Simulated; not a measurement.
Input and output of a self-consistent single point for CaCl2O2H4 (P1, 36 atoms in the cell) (unnamed code)

Computed with r2SCAN, default PAW files made with PBE (plane waves; the unnamed code).

The input file:

Input for a build of the unnamed code from before 0.2:
```yaml
# CaH4(ClO)2
crystal:
  lattice:
    - [5.893000, 0.000000, 0.000000]
    - [0.000000, 7.469000, 0.000000]
    - [0.000000, 0.000000, 12.070000]
  atoms:
    - { symbol: Ca, position_ang: [-0.056272, 1.686209, 3.050632] }
    - { symbol: Ca, position_ang: [2.940418, 2.123347, 9.092645] }
    - { symbol: Ca, position_ang: [-0.001461, 5.842155, 9.050702] }
    - { symbol: Ca, position_ang: [2.983850, 5.413486, 2.967108] }
    - { symbol: Cl, position_ang: [4.235712, 3.422692, 1.633650] }
    - { symbol: Cl, position_ang: [4.551665, 0.328248, 7.641119] }
    - { symbol: Cl, position_ang: [1.306808, 0.416135, 10.321540] }
    - { symbol: Cl, position_ang: [1.565941, 3.370819, 4.419636] }
    - { symbol: Cl, position_ang: [1.656045, 4.138633, 10.449446] }
    - { symbol: Cl, position_ang: [1.305494, 7.143934, 4.354663] }
    - { symbol: Cl, position_ang: [4.531994, 7.021734, 1.695666] }
    - { symbol: Cl, position_ang: [4.280740, 4.114575, 7.679031] }
    - { symbol: O, position_ang: [1.593780, 1.518552, 1.373819] }
    - { symbol: O, position_ang: [1.370117, 2.196872, 7.334830] }
    - { symbol: O, position_ang: [4.452061, 2.194967, 10.672475] }
    - { symbol: O, position_ang: [4.347519, 1.555397, 4.781893] }
    - { symbol: O, position_ang: [4.323506, 5.868251, 10.761624] }
    - { symbol: O, position_ang: [4.496129, 5.278156, 4.662025] }
    - { symbol: O, position_ang: [1.365956, 5.323037, 1.271188] }
    - { symbol: O, position_ang: [1.579082, 5.872300, 7.395048] }
    - { symbol: H, position_ang: [2.376971, 2.225493, 1.239818] }
    - { symbol: H, position_ang: [0.528855, 1.618652, 7.192308] }
    - { symbol: H, position_ang: [5.319641, 1.556667, 10.783833] }
    - { symbol: H, position_ang: [3.526701, 2.169871, 4.907976] }
    - { symbol: H, position_ang: [3.594783, 5.329281, 10.883893] }
    - { symbol: H, position_ang: [5.255295, 5.940238, 4.845188] }
    - { symbol: H, position_ang: [0.586731, 5.870731, 1.218949] }
    - { symbol: H, position_ang: [2.418134, 5.260148, 7.295832] }
    - { symbol: H, position_ang: [1.515715, 1.022491, 0.510489] }
    - { symbol: H, position_ang: [1.466685, 2.607495, 6.470075] }
    - { symbol: H, position_ang: [4.457182, 2.600646, 11.652149] }
    - { symbol: H, position_ang: [4.421158, 1.148023, 5.601192] }
    - { symbol: H, position_ang: [4.421206, 6.306166, 11.638220] }
    - { symbol: H, position_ang: [4.412796, 4.769479, 5.529146] }
    - { symbol: H, position_ang: [1.563230, 4.824511, 0.457719] }
    - { symbol: H, position_ang: [1.486827, 6.362595, 6.424511] }
kpoints:
  mp_grid: { grid: [3, 3, 2] }
hamiltonian:
  xc: r2scan
  pseudopotentials: { kind: paw }
scf:
  occupations: { method: fermi_dirac, width: 0.136 eV }
output:
  forces: true
  eigenvalues: true
  stress: true
```

Log, with long lists cut:

```
WARN basis.ecutwfc = 500 eV, the default
WARN dft: RAYON_NUM_THREADS=1 ignored (pool sized by the plan → 1); use --threads N
scf.n_bands auto-derived: 118 (N_el = 160.0; filled up to band 80; 116 by the electrons, moments and atoms)
Pseudopotentials: kind: paw
Pseudopotential: Ca, paw, valence charge 10
Pseudopotential: Cl, paw, valence charge 7
Pseudopotential: O, paw, valence charge 6
Pseudopotential: H, paw, valence charge 1
Crystal: 36 atoms, lattice volume = 531.259 Å³
Basis set: ecut = 500 eV, 13499 PW (Γ), exchange–correlation on 180×240×360 points (64 copies of the dense FFT grid, shifted against one another)
Bands: 118, of which v1, the nominal top of the filled ones, is band 80 counted from 1 (79 counted from 0)
Symmetry: 1 space group operations
Space group: P1 (ITA 1), of the structure as read, at distance tolerance 8.1e-5 Å
k-points: 10 of 18 (time reversal used)
PAW frozen core: Ca, regenerated for the run's functional
PAW frozen core: Cl, regenerated for the run's functional
PAW frozen core: O, regenerated for the run's functional
Initial density: superposition of atomic densities (neutral atoms: chi_scale 0, normalization atom), corrected by the library's trained network
Initial wavefunctions: pseudopotential atomic-orbital guess
Eigensolver: davidson
Functional: x = r2scan, c = r2scan; τ floored in thin density (d = 2e-4 eV/Å³)
SCF iter   1: F=—  HF=-20794.785529 eV  |F-HF|=—  |Δ(HF+E_count)|=         —  Δρ=4.89e-3  dr2=9.19e-2  dr2_τ=1.07e0  ethr=1.77e-3  ⟨swp⟩=10.6  Hψ=6999  notcnv=0  defer=22
all-band conjugate gradients solve this SCF's bands
preconditioner: auto → Resta (q_TF=auto, 2.234 Å⁻¹)
SCF iter   2: F=—  HF=-20794.579294 eV  |F-HF|=—  |Δ(HF+E_count)|=   2.06e-1  Δρ=2.78e-3  dr2=2.53e-2  dr2_τ=2.31e-3  ethr=5.74e-5  ⟨swp⟩=2.0  Hψ=2225  notcnv=0  defer=297
SCF iter   3: F=—  HF=-20794.569862 eV  |F-HF|=—  |Δ(HF+E_count)|=   9.43e-3  Δρ=9.09e-4  dr2=3.96e-3  dr2_τ=7.39e-4  ethr=1.58e-5  ⟨swp⟩=2.0  Hψ=1764  notcnv=0  defer=297
SCF iter   4: F=—  HF=-20794.569733 eV  |F-HF|=—  |Δ(HF+E_count)|=   1.28e-4  Δρ=2.75e-4  dr2=2.52e-4  dr2_τ=6.02e-5  ethr=2.48e-6  ⟨swp⟩=2.1  Hψ=1607  notcnv=0  defer=297
SCF iter   5: F=—  HF=-20794.569778 eV  |F-HF|=—  |Δ(HF+E_count)|=   4.44e-5  Δρ=8.53e-5  dr2=3.64e-5  dr2_τ=6.09e-6  ethr=1.58e-7  ⟨swp⟩=2.2  Hψ=1607  notcnv=0  defer=297
SCF iter   6: F=—  HF=-20794.569914 eV  |F-HF|=—  |Δ(HF+E_count)|=   1.36e-4  Δρ=2.47e-5  dr2=3.10e-6  dr2_τ=3.85e-7  ethr=2.28e-8  ⟨swp⟩=2.0  Hψ=1879  notcnv=0  defer=297
SCF iter   7: F=—  HF=-20794.569916 eV  |F-HF|=—  |Δ(HF+E_count)|=   1.78e-6  Δρ=1.26e-5  dr2=6.63e-7  dr2_τ=9.46e-8  ethr=1.94e-9  ⟨swp⟩=2.1  Hψ=1644  notcnv=0  defer=297
SCF iter   8: F=-20794.569916 eV  HF=-20794.569916 eV  |F-HF|=2.12e-8  |Δ(HF+E_count)|=   1.48e-7  Δρ=2.90e-6  dr2=3.57e-8  dr2_τ=5.24e-9  ethr=6.25e-11  ⟨swp⟩=16.0  Hψ=7673  notcnv=0
SCF 1 converged in 8 iterations: F = -20794.569916 eV  dr2 = 3.57e-8
SCF converged after 8 iterations
Free energy (F): -20794.569916 eV
Harris-Foulkes:  -20794.569916 eV  (|F-HF|=2.12e-8)
Internal energy: -20794.569916 eV  (E = F + TS)
E sigma→0 (E₀):  -20794.569916 eV
Fermi energy:    3.142229 eV
--- Per-component energies (eV) ---
  E_band       = -1519.202486
  E_kinetic    = 4019.962405
  E_local      = -10035.422688  (includes V_loc(G=0)·N_el)
  E_nonlocal   = 885.218454
  E_hartree    = 3429.091709
  E_xc         = -2105.302214
  E_vxc        = -2902.825450  (∫ρ·V_xc dr)
  E_paw        = -10080.328937  (= ΣΔE_a)
  E_vpaw       = -519.841767  (= ΣTr[D̂ρ^β])
  E_aug_tail   = 0.002011  (compensation charges beyond the density's cutoff)
  E_vtau       = 175.519477  (kinetic-family band-sum trace: ∫τ·v_τ [+ j·A + Jᵃ·Aᵃ] dr)
  E_ewald      = -6905.561215
  E_core_change = -2.229443  (= ΣΔE_core)
  E_smearing   = -0.000000  (= −TS)
  E_closure    = -0.000000  (closes the sum)
  Σ components = -20794.569916   (vs F -20794.569916, Δ=0.00e0)
--- Forces (eV/Å), atoms counted from 1 ---
  atom   1  Ca     0.23104987    -0.15142803    -0.17728505
  atom   2  Ca    -0.35035830     0.04822368    -0.89055780
  atom   3  Ca     0.04229237    -0.06072176    -0.14236177
  atom   4  Ca    -0.80512963    -0.25234030     0.43890926
  atom   5  Cl    -0.07181593    -0.31342495    -0.31016250
  atom   6  Cl     0.10058043     0.11901781     0.06837889
   [... 25 lines left out ...]
  atom  32  H      0.37850480    -1.54999406     2.74773829
  atom  33  H      0.09417967    -0.09255572    -0.51862365
  atom  34  H      0.13784974     0.74350346    -1.15226274
  atom  35  H     -0.65497135     0.36783596    -0.18029192
  atom  36  H      0.40590083    -1.61705942     3.10190002
  max |Σ_I F_I| component: 8.08e-5 eV/Å
--- Stress (GPa, compression-positive) ---
       -2.233850       0.792199      -0.065848
        0.792204      -1.420412      -0.673547
       -0.065847      -0.673552      -1.508278
  P = ⅓ Tr σ = -1.7208 GPa (-17.208 kbar)
  The stress holds the Pulay correction. Without it, at fixed plane waves, as pw.x and ABINIT print it: P = -1.7771 GPa
--- Band table (eV; the first three rows and the last of 10) ---
  k-point 0: bands = ["-39.3714", "-39.1440", "-39.0886", "-39.0366", "-20.4946", "-20.4054", "-20.2378", "-20.0049", "-19.7433", "-19.6548", "-19.5595", "-19.5536", "-19.4234", "-19.3902", "-19.3734", "-19.3566", "-19.3076", "-19.2889", "-19.2361", [...]
  k-point 1: bands = ["-39.3713", "-39.1440", "-39.0886", "-39.0366", "-20.4945", "-20.4053", "-20.2379", "-20.0054", "-19.7429", "-19.6539", "-19.5591", "-19.5539", "-19.4243", "-19.3904", "-19.3737", "-19.3562", "-19.3077", "-19.2887", "-19.2361", [...]
  k-point 2: bands = ["-39.3713", "-39.1440", "-39.0886", "-39.0366", "-20.4943", "-20.4046", "-20.2382", "-20.0051", "-19.7424", "-19.6567", "-19.5571", "-19.5522", "-19.4202", "-19.3946", "-19.3754", "-19.3583", "-19.2997", "-19.2835", "-19.2433", [...]
  k-point 9: bands = ["-39.3713", "-39.1440", "-39.0886", "-39.0366", "-20.4943", "-20.4053", "-20.2416", "-20.0082", "-19.7392", "-19.6575", "-19.5589", "-19.5498", "-19.4181", "-19.3947", "-19.3732", "-19.3586", "-19.3058", "-19.2850", "-19.2359", [...]
```

The run converged in 8 iterations.

The starting cell comes from a database of published, mostly measured structures (it also holds non-ambient and calculated ones), without a prior relaxation at this level. Its atoms were displaced at random from the sites of space group no. 60. Forces in this geometry exceed 1 eV/Å. The unnamed code's pressure includes its estimate of the finite-basis (Pulay) stress.

Cost on one core of a shared machine: roughly 80 s.
